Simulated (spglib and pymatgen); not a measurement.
Space group P4/nmm, origin choice 1 (No. 129); a = 3.7648 Å, b = 3.7648 Å, c = 9.0749 Å, α = 90.00°, β = 90.00°, γ = 90.00°

| atom | site | symmetry | x | y | z |
|---|---|---|---|---|---|
| Hf | 2c | 4mm | 0.5000 | 0.0000 | 0.2368 |
| Cu | 2b | -4m2 | 0.5000 | 0.5000 | 0.5000 |
| Ge | 2a | -4m2 | 0.0000 | 0.0000 | 0.0000 |
| Ge | 2c | 4mm | 0.0000 | 0.5000 | 0.3261 |

Task: How many optical modes are there at Γ, of which symmetry, and which show in IR and Raman spectra?

Result: Point group 4/mmm, 8 atoms in the primitive cell, 24 modes. Γ = 2A1g + 2B1g + 4Eg + 4A2u + 4Eu. Acoustic: A2u + Eu. IR active: 3A2u + 3Eu. Raman active: 2A1g + 2B1g + 4Eg. Silent: none. (Labels as in phonopy's character tables, standard setting.)

Task: Which tensor components does the point group allow?

Result: 
```
Property                                                                                Value
------------------------  -------------------------------------------------------------------
Point group                                                                             4/mmm
Centre of inversion                                                                       yes
Chiral (Sohncke) group                                                                     no
Spontaneous polarisation                                                            forbidden
Dielectric tensor                                       2 independent; non-zero ε11, ε22, ε33
Piezoelectric tensor                                                                 all zero
Elastic tensor            6 independent; non-zero C11, C12, C13, C22, C23, C33, C44, C55, C66
```

(Cartesian frame: a along x, b in the xy plane; Voigt indices.)

Structure: Materials Project mp-1080469, relaxed with DFT. By spglib and pymatgen, symprec 0.01 Å.
